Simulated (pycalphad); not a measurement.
CALPHAD calculation (pycalphad, COST 507 light-alloy database (1999)), 1 atm. No gas phase is included, though pure Mg would boil below 1490 K. The data set is of 1999 and partly superseded. Phase fractions are per mole of atoms.

Q: Give the equilibrium state of Fe-18.82Mg (wt.%) at 1050 K.

A: 
```
T = 1050.00 K, P = 101325 Pa, N = 1 mol of atoms
G = -47522 J/mol, H = 28599 J/mol, S = 72.50 J/(mol K)  (SER reference)
chemical potentials (J/mol): Fe -45692, Mg -50956
phase             fraction      x(Fe)      x(Mg)
BCC_A2              0.6526     0.9997   0.000294
LIQUID              0.3474   0.000281     0.9997
```

Q: Give the equilibrium state of Fe-18.82Mg (wt.%) at 1490 K.

A: 
```
T = 1490.00 K, P = 101325 Pa, N = 1 mol of atoms
G = -82752 J/mol, H = 45694 J/mol, S = 86.21 J/(mol K)  (SER reference)
chemical potentials (J/mol): Fe -79974, Mg -87967
phase             fraction      x(Fe)      x(Mg)
FCC_A1              0.6531     0.9969     0.0031
LIQUID              0.3469     0.0041     0.9959
```

FCC_A1 is fcc; BCC_A2 is bcc.
